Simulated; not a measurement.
Input and output of a self-consistent single point for NaLaO2 (I4_1/amd, 8 atoms in the cell) (unnamed code).

Method: PBE0, default PAW files made with PBE (plane waves; the unnamed code).

```
NaLaO2
1.0
   -2.38192     2.38192     5.66049
    2.38192    -2.38192     5.66049
    2.38192     2.38192    -5.66049
Na La O
2 2 4
Direct
  0.50000   0.50000   0.00000
  0.25000   0.75000   0.50000
  0.00000   0.00000   0.00000
  0.75000   0.25000   0.50000
  0.21654   0.21654   0.00000
  0.96654   0.46654   0.50000
  0.53346   0.03346   0.50000
  0.78346   0.78346   0.00000
```

Reference input (self-consistent single point, DFT, HSE06, plane waves, default PAW files made with PBE): basis.ecutwfc = 420 eV; kpoints.mp_grid.grid = 3 3 3; hamiltonian.xc = hse06; hamiltonian.pseudopotentials = {kind: paw} (the program's default PAW files); scf.occupations.method = fixed. This run's input differs from it in these lines:

Input for the unnamed code:
```diff
@@ -20,3 +20,3 @@
 hamiltonian:
-  xc: hse06
+  xc: pbe0
   pseudopotentials:
```

Output, abridged:

```
   [... inner SCF lines left out ...]
SCF 1 stopped early in 3 iterations: F = -17754.169379 eV  dr2 = 2.87e-4
Functional: x = 0.75 pbe(κ = 0.804, μ = 0.2195149727645171) + 0.25 exact, c = pbe(β = 0.06672455060314922)
Exchange kernel: α = 0.2500, full range, Wigner–Seitz truncation, v(0) = 7860.9589 eV·Å³, q-mesh 3×3×3, nearest image of the exchange supercell L = 14.29 Å, …
SCF 2 stopped early in 7 iterations: F = -17761.142333 eV  dr2 = 4.12e-6
hybrid outer 1: dexx = +5.725e-2 eV, tail = 1.10e-4 eV
Exchange kernel: α = 0.2500, full range, Wigner–Seitz truncation, v(0) = 7860.9589 eV·Å³, q-mesh 3×3×3, nearest image of the exchange supercell L = 14.29 Å, …
SCF 3 converged in 5 iterations: F = -17761.140435 eV  dr2 = 2.22e-9
hybrid outer 2: dexx = +3.531e-6 eV, tail = 5.32e-8 eV, Δε = 4.39e-3 eV (about 1.18e-4 eV left of the loop's levels), ΔF = 7.19e-3 eV/Å (tail 9.88e-4)
the search or the solves at the SCF's close seem to have found levels that the self-consistency loop had missed (the run counts 2) …
hybrid SCF converged: 2 outer / 12 inner (+3 warm-up), last move |dexx| = 3.53e-6 eV, tail = 5.32e-8 eV
Stability not checked (fock_operator)
Free energy (F): -17761.140435 eV
Frozen-core exchange: fock
Internal energy: -17761.140435 eV  (E = F + TS)
E sigma→0 (E₀):  -17761.140435 eV
Fermi energy:    5.904913 eV
--- Forces (eV/Å), atoms counted from 1 ---
   [... lines left out ...]
  atom   8  O     -0.00000000    -0.00000000     0.01645636
--- Stress (GPa, compression-positive) ---
        1.938244      -0.000000      -0.000000
       -0.000000       1.938244       0.000000
        0.000000      -0.000000       1.738230
  P = ⅓ Tr σ = 1.8716 GPa (18.716 kbar)
  The stress holds the Pulay correction. Without it, at fixed plane waves, as pw.x and ABINIT print it: P = 1.6113 GPa
```

The run converged, with 15 iterations in all over 3 SCF loops. Against the reference run the pressure moves little (1.80 to 1.87 GPa), the largest force goes from 0.022 to 0.016 eV/Å and the gap on the mesh goes from 4.676 to 5.395 eV.

The starting cell comes from a database of computed structures (which also holds hypothetical and non-ambient phases and stackings), without a prior relaxation at this level. Its lattice was rescaled by a random factor within 2.5 % of one. The unnamed code's pressure includes its estimate of the finite-basis (Pulay) stress.

Cost on one core of a shared machine: roughly 2 min.
